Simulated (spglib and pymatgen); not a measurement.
Space group Pnma (No. 62); a = 7.5262 Å, b = 11.9055 Å, c = 11.9602 Å, α = β = γ = 90.00°

```json
[
 {"atom": "Ba", "site": "8d", "symmetry": "1", "x": "0.0806", "y": "0.0776", "z": "0.1390"},
 {"atom": "Ba", "site": "4c", "symmetry": ".m.", "x": "0.0939", "y": "0.2500", "z": "0.7634"},
 {"atom": "Al", "site": "8d", "symmetry": "1", "x": "0.0590", "y": "0.1252", "z": "0.4637"},
 {"atom": "As", "site": "8d", "symmetry": "1", "x": "0.1569", "y": "0.5580", "z": "0.3870"},
 {"atom": "As", "site": "4c", "symmetry": ".m.", "x": "0.1891", "y": "0.7500", "z": "0.0277"},
 {"atom": "As", "site": "4c", "symmetry": ".m.", "x": "0.4097", "y": "0.2500", "z": "0.1717"}
]
```

Q: Compute the powder pattern for neutron radiation (λ = 1.5401 Å).

A: Simulated powder pattern, neutron, λ = 1.5401 Å (kinematic, ideal powder, no thermal factors, coherent scattering alone; the 30 strongest lines at most, above 1 %, up to 2θ = 90°):

```json
[
 {"2θ (°)": "13.89", "d (Å)": "6.370", "I/Imax (%)": "20", "hkl": "(101)"},
 {"2θ (°)": "24.16", "d (Å)": "3.680", "I/Imax (%)": "39", "hkl": "(122)"},
 {"2θ (°)": "26.35", "d (Å)": "3.378", "I/Imax (%)": "75", "hkl": "(113)"},
 {"2θ (°)": "26.43", "d (Å)": "3.368", "I/Imax (%)": "56", "hkl": "(131)"},
 {"2θ (°)": "29.01", "d (Å)": "3.074", "I/Imax (%)": "98", "hkl": "(221)"},
 {"2θ (°)": "29.47", "d (Å)": "3.027", "I/Imax (%)": "100", "hkl": "(132)"},
 {"2θ (°)": "32.69", "d (Å)": "2.737", "I/Imax (%)": "69", "hkl": "(203)"},
 {"2θ (°)": "33.50", "d (Å)": "2.672", "I/Imax (%)": "52", "hkl": "(024)"},
 {"2θ (°)": "39.28", "d (Å)": "2.291", "I/Imax (%)": "22", "hkl": "(241)"},
 {"2θ (°)": "39.59", "d (Å)": "2.274", "I/Imax (%)": "35", "hkl": "(143)"},
 {"2θ (°)": "39.66", "d (Å)": "2.270", "I/Imax (%)": "27", "hkl": "(321)"},
 {"2θ (°)": "41.48", "d (Å)": "2.175", "I/Imax (%)": "22", "hkl": "(242)"},
 {"2θ (°)": "43.23", "d (Å)": "2.090", "I/Imax (%)": "24", "hkl": "(313)"},
 {"2θ (°)": "45.32", "d (Å)": "1.999", "I/Imax (%)": "27", "hkl": "(332)"},
 {"2θ (°)": "45.67", "d (Å)": "1.984", "I/Imax (%)": "44", "hkl": "(060)+(251)"},
 {"2θ (°)": "45.95", "d (Å)": "1.973", "I/Imax (%)": "33", "hkl": "(153)"},
 {"2θ (°)": "47.76", "d (Å)": "1.902", "I/Imax (%)": "27", "hkl": "(116)"},
 {"2θ (°)": "48.95", "d (Å)": "1.859", "I/Imax (%)": "19", "hkl": "(410)+(401)"},
 {"2θ (°)": "53.55", "d (Å)": "1.709", "I/Imax (%)": "25", "hkl": "(351)"},
 {"2θ (°)": "54.30", "d (Å)": "1.688", "I/Imax (%)": "19", "hkl": "(055)"},
 {"2θ (°)": "57.15", "d (Å)": "1.610", "I/Imax (%)": "40", "hkl": "(236)"},
 {"2θ (°)": "57.29", "d (Å)": "1.606", "I/Imax (%)": "26", "hkl": "(263)"},
 {"2θ (°)": "58.06", "d (Å)": "1.587", "I/Imax (%)": "19", "hkl": "(335)"},
 {"2θ (°)": "62.80", "d (Å)": "1.478", "I/Imax (%)": "42", "hkl": "(434)"},
 {"2θ (°)": "68.13", "d (Å)": "1.375", "I/Imax (%)": "28", "hkl": "(281)"},
 {"2θ (°)": "70.62", "d (Å)": "1.332", "I/Imax (%)": "29", "hkl": "(084)"},
 {"2θ (°)": "72.31", "d (Å)": "1.305", "I/Imax (%)": "22", "hkl": "(356)"},
 {"2θ (°)": "74.47", "d (Å)": "1.273", "I/Imax (%)": "20", "hkl": "(381)"},
 {"2θ (°)": "80.01", "d (Å)": "1.198", "I/Imax (%)": "19", "hkl": "(285)"},
 {"2θ (°)": "80.60", "d (Å)": "1.191", "I/Imax (%)": "21", "hkl": "(0 10 0)+(613)"}
]
```

The structure is the DFT-relaxed one (GGA, GGA+U or r2SCAN) of Materials Project entry mp-1202519. Worked out with spglib and pymatgen to 0.01 Å.
